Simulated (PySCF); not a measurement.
Gas-phase reaction: 2 SiH4 + 4 SiCl2 + HCl ⇌ 3 H3SiSiCl3

Computed with PySCF (xtb for GFN2) and rigid-rotor harmonic-oscillator thermochemistry at 1 bar. † marks an energy on the PBE0/def2-TZVP geometry and frequencies; other levels use their own. MP2 freezes the core. All species are closed-shell singlets. H3SiSiCl3: computed as isolated molecules; such fragments, hydroxides, amides, oligomers or adducts are transient or little studied in the gas. MP2 isn't extrapolated to the basis-set limit.

```
level               ΔH°(298 K), kJ
------------------  --------------
GFN2-xTB                      -496
M06-2X/def2-TZVP†             -630
MP2/def2-SVP†                    …
PBE0/def2-TZVP                -672
LDA/def2-TZVP†                   …
ωB97M-V/def2-TZVP†               …
```

Question: Complete the blanks.

Answer: 
- MP2/def2-SVP†, ΔH°(298 K), kJ: -672
- LDA/def2-TZVP†, ΔH°(298 K), kJ: -734
- ωB97M-V/def2-TZVP†, ΔH°(298 K), kJ: -620
